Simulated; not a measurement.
# AsAu3 (model cell, started as BiF3 type): a soft mode frozen in

Aim: this structure of AsAu3 (model cell, started as BiF3 type) is to be tested for unstable modes, and one is followed downhill.

Method: DFT PBEsol, scalar-relativistic, plane waves, norm-conserving pseudopotentials.

The structure was built from a prototype and need not be the compound's stable phase.

### 1. The starting structure

Symmetry: Fm-3m, No. 225, cubic system. Conventional cell: a = 6.547 Å, b = 6.547 Å, c = 6.547 Å, α = 90.00°, β = 90.00°, γ = 90.00°. As has 14 Au at 2.83 to 3.27 Å nearest. Au has 4 Au at 2.83 Å and 4 As at 2.83 Å nearest. Au has 8 Au at 2.83 Å and 6 As at 3.27 Å nearest. Farther neighbours are not listed.

### 2. Zone-centre response

The cell comes from relaxations at this level that are not shown. The zone centre is the only wavevector solved here; it holds the modes that light can see, as far as symmetry allows. No field response is asked, since the mesh shows no gap.

Input file input.yaml:

```yaml
crystal:
  lattice:
    - [0.0, 3.2734742778, 3.2734742778]
    - [3.2734742778, 0.0, 3.2734742778]
    - [3.2734742778, 3.2734742778, 0.0]
  atoms:
    - { symbol: As, position: [0.0, 0.0, 0.0] }
    - { symbol: Au, position: [0.25, 0.25, 0.25] }
    - { symbol: Au, position: [0.75, 0.75, 0.75] }
    - { symbol: Au, position: [0.5, 0.5, 0.5] }
kpoints:
  mp_grid: { grid: [10, 10, 10] }
hamiltonian:
  xc: pbesol
  pseudopotentials: { kind: nc }
scf:
  occupations: { method: methfessel_paxton, width: 0.15 }
output:
  eigenvalues: true
phonons:
  method: dfpt
```

The run is started by

```bash
dft run input.yaml --threads 4 --pin off --max-ram 7168MiB --backend cpu --events-out ev --progress --plain --runs-dir out
```

Numbers of over 12 decimals in the logs are rounded to 6 here.

The log of the run:

```text
zone centre: on kpoints.mp_grid the ground state, and the responses unless they are solved on pairs of k-points, stand on 102 of the mesh's 1000 k-points, reduced under 8 symmetry operations, with k and −k counted as one. Each operation leaves every solved displacement unchanged or reverses it
Engine: dft, aarch64-unknown-linux-gnu
Pseudopotentials: kind: nc
Pseudopotential: As, nc, valence charge 15, recommended cutoff 1142.878222 eV (normal), As.nc.paw (PseudoDojo's, or run here from an input of PseudoDojo's: the run reads no file of this project's for it)
Pseudopotential: Au, nc, valence charge 19, recommended cutoff 1034.032677 eV (normal), Au.nc.paw (PseudoDojo's, or run here from an input of PseudoDojo's: the run reads no file of this project's for it)
Functional definition: PBEsol
  exchange = pbesol_x
  correlation = pbesol_c
Crystal: 4 atoms, lattice volume = 70.155 Å³
Basis set: ecut = 1142.878222 eV, 6183 PW (Γ), exchange–correlation on 108×108×108 points (8 copies of the dense FFT grid, shifted against one another)
Bands: 44, of which v1, the nominal top of the filled ones, is band 36 counted from 1 (35 counted from 0)
Symmetry: 48 space group operations
k-points: 102 of 1000 (irreducible under 8 space group operations, time reversal used)
Non-local potential: As, projectors of the file, l = 0: 2, l = 1: 2, l = 2: 2
Non-local potential: Au, projectors of the file, l = 0: 2, l = 1: 2, l = 2: 2, l = 3: 1
Initial density: superposition of atomic densities (chi_scale 0.1, normalization cell, long waves kept (reshape's long-wave potential 0.00 eV rms))
Initial wavefunctions: pseudopotential atomic-orbital guess
Functional: x = pbesol(κ = 0.804, μ = 0.123457), c = pbesol(β = 0.046)
SCF iter   1: F=—  HF=-14919.099986 eV  |F-HF|=—  |Δ(HF+E_count)|=         —  Δρ=1.04e-1  dr2=1.15e1  ethr=3.10e-3  ⟨swp⟩=9.3  Hψ=19716  notcnv=0  defer=17
preconditioner: auto → Kerker (q_TF=auto, 2.740 Å⁻¹)  [metal: Δε(μ)=0.032 eV  Ē_g=9.319 eV  σ=0.150 eV  W_gap=0.17  n_scr=26 (ndim 8)  ℏωp=27.3 eV  f_vac=0.000  D(μ)=2.89/eV (n_scr^D=26)]
SCF iter   2: F=—  HF=-14916.614475 eV  |F-HF|=—  |Δ(HF+E_count)|=    2.49e0  S|Δr|=    0.00e0  Δρ=3.18e-2  dr2=1.07e0  ethr=3.10e-3  ⟨swp⟩=3.0  Hψ=8023  notcnv=0  defer=261
SCF iter   3: F=—  HF=-14916.369157 eV  |F-HF|=—  |Δ(HF+E_count)|=   2.45e-1  S|Δr|=    0.00e0  Δρ=1.08e-2  dr2=6.20e-2  ethr=1.48e-3  ⟨swp⟩=2.3  Hψ=5857  notcnv=0  defer=261
SCF iter   4: F=—  HF=-14916.361210 eV  |F-HF|=—  |Δ(HF+E_count)|=   7.95e-3  S|Δr|=    0.00e0  Δρ=2.21e-3  dr2=2.44e-3  ethr=8.62e-5  ⟨swp⟩=2.0  Hψ=5950  notcnv=0  defer=261
SCF iter   5: F=—  HF=-14916.361126 eV  |F-HF|=—  |Δ(HF+E_count)|=   8.39e-5  S|Δr|=    0.00e0  Δρ=4.39e-4  dr2=1.47e-4  ethr=3.39e-6  ⟨swp⟩=2.0  Hψ=6246  notcnv=0  defer=261
SCF iter   6: F=—  HF=-14916.361116 eV  |F-HF|=—  |Δ(HF+E_count)|=   1.02e-5  S|Δr|=    0.00e0  Δρ=1.88e-4  dr2=2.24e-5  ethr=2.04e-7  ⟨swp⟩=2.4  Hψ=7968  notcnv=0  defer=261
SCF iter   7: F=—  HF=-14916.361120 eV  |F-HF|=—  |Δ(HF+E_count)|=   3.66e-6  S|Δr|=    0.00e0  Δρ=3.98e-5  dr2=1.02e-6  ethr=3.12e-8  ⟨swp⟩=2.1  Hψ=6956  notcnv=0  defer=261
SCF iter   8: F=—  HF=-14916.360924 eV  |F-HF|=—  |Δ(HF+E_count)|=   1.95e-4  S|Δr|=    0.00e0  Δρ=6.04e-6  dr2=1.83e-8  ethr=1.42e-9  ⟨swp⟩=2.0  Hψ=6874  notcnv=0  defer=261
SCF iter   9: F=—  HF=-14916.360924 eV  |F-HF|=—  |Δ(HF+E_count)|=  7.39e-10  S|Δr|=    0.00e0  Δρ=1.27e-6  dr2=8.97e-10  ethr=2.54e-11  ⟨swp⟩=2.2  Hψ=7503  notcnv=0  defer=261
SCF iter  10: F=—  HF=-14916.360924 eV  |F-HF|=—  |Δ(HF+E_count)|=  2.18e-10  S|Δr|=    0.00e0  Δρ=2.74e-7  dr2=4.45e-11  ethr=1.25e-12  ⟨swp⟩=2.1  Hψ=7492  notcnv=0  defer=261
SCF iter  11: F=-14916.360924 eV  HF=-14916.360924 eV  |F-HF|=1.82e-12  |Δ(HF+E_count)|=  1.46e-11  S|Δr|=    0.00e0  Δρ=4.25e-8  dr2=1.13e-12  ethr=1.00e-12  ⟨swp⟩=17.9  Hψ=32852  notcnv=0
SCF 1 converged in 11 iterations: F = -14916.360924 eV  dr2 = 1.13e-12
DFPT response loops at Γ: preconditioner auto → Kerker (q_TF=auto, 2.740 Å⁻¹) (partly filled bands, converged f_vac=0.000); β = 1.00, the filter's whole step (`scf.mixing.beta` (0.50) is not read by the response loops under this deck's `scf.mixing.preconditioner`; to damp them name `kerker` or `kerker_dos`, under which they read `scf.mixing.beta`, and type it under 1.00, their step now; both keys bind the ground state too); Broyden in place of MSR1
SCF converged after 11 iterations
Stability not checked: this state was not tested for a lower state beside it, because cold or Methfessel-Paxton smearing, or corrected tetrahedra, fill the levels in a way that the test cannot read (fill_not_monotonic; see scf.lower_state_search)
Free energy (F): -14916.360924 eV
Harris-Foulkes:  -14916.360924 eV  (|F-HF|=1.82e-12)
Internal energy: -14916.366885 eV  (E = F + TS)
E sigma→0 (E₀):  -14916.362414 eV
Entropy (-TS):   0.005960 eV (1.490 meV/atom)
Fermi energy:    18.742472 eV
--- Per-component energies (eV) ---
  E_band       = -869.727436
  E_kinetic    = 5543.699437
  E_local      = -9007.575282  (includes V_loc(G=0)·N_el)
  E_nonlocal   = -1228.093905
  E_hartree    = 2888.526215
  E_xc         = -2690.708162
  E_vxc        = -1954.810155  (∫ρ·V_xc dr)
  E_ewald      = -10422.215187
  E_smearing   = 0.005960  (= −TS)
  E_closure    = -0.000000  (closes the sum)
  Σ components = -14916.360924   (vs F -14916.360924, Δ=0.00e0)
--- Band table (eV; the first three rows and the last of 102) ---
  k-point 0: bands = [... 32 lower, 15.6260, 15.6260, 19.1535, 19.1535, 19.1535, 21.0066, 22.8649, 22.8649, ... 4 higher]
  k-point 1: bands = [... 32 lower, 15.6892, 15.6892, 19.1714, 19.1714, 19.1931, 20.5554, 22.6357, 22.7428, ... 4 higher]
  k-point 2: bands = [... 32 lower, 15.7233, 15.7233, 18.6864, 19.2123, 19.2123, 20.0399, 22.4187, 22.4419, ... 4 higher]
  k-point 101: bands = [... 32 lower, 15.5585, 16.0100, 16.0222, 16.2242, 20.2053, 21.4193, 22.1597, 22.3993, ... 4 higher]
--- Phonons (Γ-DFPT): 3 representative perturbations + reference, on 102 of 1000 k-points (Σ response iterations 11) ---
  k mesh reduced under 8 symmetry operations, with k and −k counted as one. Each operation leaves every solved displacement unchanged or reverses it
  ASR residual: 1.201e-4 → 0.000e0 eV/Å²; symmetrization residual: 1.343e-4 eV/Å²
  ASR residual per site (eV/Å²): 1.20e-4 9.92e-5 9.92e-5 9.31e-5
  Γ frequencies (cm⁻¹): -64.42 -64.42 -64.42 0.00 0.00 0.00 82.90 82.90 82.90 108.35 108.35 108.35
  non-analytic LO–TO correction: not included (Born effective charges unavailable; polar crystals: no LO–TO splitting at Γ)
```

Run time: 3.3 min. Hardware: 4 threads of Arm Neoverse V2, shared host; peak memory 3.2 GiB.

In the SCF lines HF is the Harris–Foulkes energy and dr2 the Hartree energy of the density residual, in eV; the loop may stop once dr2 is under the threshold and the program's other checks hold. Hψ counts applications of the Hamiltonian.

This step gave:

| Quantity | Value |
| --- | --- |
| volume per atom | 17.54 Å³ |
| gap on the k-mesh | 0 eV |
| sum-rule residual before enforcement | 1.20e-4 eV/Å² |
| point group | m-3m |
| highest optical mode at the zone centre (no LO-TO term) | 108.3 cm⁻¹ |
| lowest optical zone-centre mode | -64.42 cm⁻¹ |

Patterns of degenerate modes are one choice out of their space. The modes at Γ (shares of kinetic energy by element, %) (negative means imaginary):

| mode | frequency (cm⁻¹) | symmetry | As % | Au % |
| --- | --- | --- | --- | --- |
| 1 | -64.4 | T1u | 89 | 11 |
| 2 | -64.4 | T1u | 89 | 11 |
| 3 | -64.4 | T1u | 89 | 11 |
| 4 | 0.0 | acoustic | 11 | 89 |
| 5 | 0.0 | acoustic | 11 | 89 |
| 6 | 0.0 | acoustic | 11 | 89 |
| 7 | 82.9 | T2g | 0 | 100 |
| 8 | 82.9 | T2g | 0 | 100 |
| 9 | 82.9 | T2g | 0 | 100 |
| 10 | 108.3 | T1u | 0 | 100 |
| 11 | 108.3 | T1u | 0 | 100 |
| 12 | 108.3 | T1u | 0 | 100 |

Displacements in mode 2 (-64.4 cm⁻¹), the largest set to 1:
```
As1  0.00  0.98  1.00
Au2  0.00 -0.12 -0.12
Au3  0.00 -0.12 -0.12
Au4  0.00 -0.13 -0.14
```

Displacements in mode 10 (108.3 cm⁻¹), the largest set to 1:
```
As1  0.00  0.03  0.01
Au2  0.00 -0.51 -0.22
Au3  0.00 -0.51 -0.22
Au4  0.00  1.00  0.44
```

Before it was imposed, the acoustic sum rule was missed by 1.2e-4 eV/Å². Small misses are needed for a sound result but don't prove that mesh and cutoff are converged. The lowest optical mode is imaginary, 64.4i cm⁻¹, so the energy falls along it.

### 3. The mode frozen in, largest atomic shift 0 Å

The mode followed lies at Γ with frequency 64.4i cm⁻¹ and is 3-fold degenerate, the softest among the wavevectors solved. At small amplitude the distorted cell has space group no. 107 by a symmetry search on the positions. The undistorted cell that holds it gives the zero of energy on the same k mesh.

input.yaml: that of step 2 with these lines changed.

```diff
@@ -18,4 +18,4 @@
 output:
+  forces: true
+  stress: true
   eigenvalues: true
-phonons:
-  method: dfpt
```

The log of the run:

```text
[...]
Crystal: 4 atoms, lattice volume = 70.155 Å³
Basis set: ecut = 1142.878222 eV, 6183 PW (Γ), exchange–correlation on 108×108×108 points (8 copies of the dense FFT grid, shifted against one another)
Bands: 44, of which v1, the nominal top of the filled ones, is band 36 counted from 1 (35 counted from 0)
Symmetry: 48 space group operations
[...]
k-points: 47 of 1000
[...]
k-point 0: bands = [... 32 lower, 15.6260, 15.6260, 19.1535, 19.1535, 19.1535, 21.0066, 22.8649, 22.8649, ... 4 higher]
  k-point 1: bands = [... 32 lower, 15.6892, 15.6892, 19.1714, 19.1714, 19.1931, 20.5553, 22.6357, 22.7428, ... 4 higher]
  k-point 2: bands = [... 32 lower, 15.7232, 15.7232, 18.6863, 19.2123, 19.2123, 20.0398, 22.4187, 22.4419, ... 4 higher]
  k-point 46: bands = [... 32 lower, 15.5585, 16.0099, 16.0222, 16.2242, 20.2053, 21.4193, 22.1597, 22.3992, ... 4 higher]
[key lines of the parts left out:]
SCF converged after 8 iterations
Free energy (F): -14916.360924 eV
Fermi energy:    18.742455 eV
P = ⅓ Tr σ = -0.0001 GPa (-0.001 kbar)
```

Wall time 10 s (4 threads); peak memory 0.78 GiB; 29 s of CPU time.

Numbers from this step:

```yaml
pressure: -6.55e-5 GPa
energy_from_the_undistorted_cell: 0 meV/atom
```

The run ends at a pressure of 0.00 GPa.

### 4. The mode frozen in, largest atomic shift 0.45 Å

The atoms are moved along the unstable eigenvector, the largest shift by 0.45 Å, with the cell fixed.

input.yaml, the sections that differ from step 3:

```yaml
crystal:
  lattice:
    - [0.0, 3.2734742778, 3.2734742778]
    - [3.2734742778, 0.0, 3.2734742778]
    - [3.2734742778, 3.2734742778, 0.0]
  atoms:
    - { symbol: As, position: [-0.0687343113, 0.0687343113, -0.0687343113] }
    - { symbol: Au, position: [0.2583951725, 0.2416048275, 0.2583951725] }
    - { symbol: Au, position: [0.7583951725, 0.7416048275, 0.7583951725] }
    - { symbol: Au, position: [0.5093546209, 0.4906453791, 0.5093546209] }
# kpoints, hamiltonian, scf, output: as in step 3
```

The log of the run:

```text
[...]
Crystal: 4 atoms, lattice volume = 70.155 Å³
Basis set: ecut = 1142.878222 eV, 6183 PW (Γ), exchange–correlation on 108×108×108 points (8 copies of the dense FFT grid, shifted against one another)
Bands: 44, of which v1, the nominal top of the filled ones, is band 36 counted from 1 (35 counted from 0)
Symmetry: 8 space group operations
[...]
k-point 0: bands = [... 32 lower, 15.4715, 15.5709, 19.0089, 19.0089, 19.9911, 20.7377, 23.1640, 23.3890, ... 4 higher]
  k-point 1: bands = [... 32 lower, 15.5198, 15.5969, 18.8454, 19.0242, 19.9766, 20.6303, 22.5473, 23.2130, ... 4 higher]
  k-point 2: bands = [... 32 lower, 15.5809, 15.6687, 18.1771, 19.0616, 19.8325, 20.4970, 22.1483, 22.8425, ... 4 higher]
  k-point 101: bands = [... 32 lower, 15.4202, 16.0407, 16.2228, 16.2228, 18.1588, 19.7392, 23.6466, 25.5267, ... 4 higher]
[key lines of the parts left out:]
SCF converged after 9 iterations
Free energy (F): -14916.478333 eV
Fermi energy:    18.727000 eV
P = ⅓ Tr σ = 4.9488 GPa (49.488 kbar)
```

It took 31 s on 4 threads; peak memory 1 GiB.

Numbers from this step:

```yaml
pressure: 4.949 GPa
energy_from_the_undistorted_cell: -29.03 meV/atom
```

The energy, extrapolated to zero smearing, is -29.03 meV/atom against the undistorted cell.

The run ends at a pressure of 4.95 GPa, with forces up to 0.11 eV/Å.

### 5. Energy along the mode, all amplitudes (two of the runs are shown above)

An imaginary frequency means negative curvature, so the energy should fall and then rise again as anharmonic terms take over.

Numbers from this step:

* depth at the lowest point sampled: 29.03 meV/atom
* largest atomic shift at that point: 0.45 Å

Energy from the parent against largest atomic shift:

| largest atomic shift (Å) | energy from the parent (meV/atom) |
| --- | --- |
| 0.000 | 0 |
| 0.040 | -0.197 |
| 0.080 | -0.827 |
| 0.140 | -3.35 |
| 0.220 | -11.7 |
| 0.320 | -23.6 |
| 0.450 | -29.0 |
| 0.600 | -5.93 |

Displacement at unit largest shift by atom:

| atom | x (Å) | y (Å) | z (Å) | size |
| --- | --- | --- | --- | --- |
| As1 | 0.00 | -1.00 | 0.00 | 1.00 |
| Au2 | 0.00 | 0.12 | 0.00 | 0.12 |
| Au3 | 0.00 | 0.12 | 0.00 | 0.12 |
| Au4 | 0.00 | 0.14 | 0.00 | 0.14 |

The lowest of the steps tried is at 0.45 Å, 29.0 meV/atom below the parent; the bottom of the well need not coincide with a step.

(Continued in part 2 of 2.)

[Logs are printed without paths, hosts, clocks, repeated set-up lines and the standing remarks that a program may print on its own settings, such as how far it seeks lower states.]

[Hosts, paths, dates, database ids (printed as entryN), source tags and the programs' standing remarks are cut or masked in the printed files.]
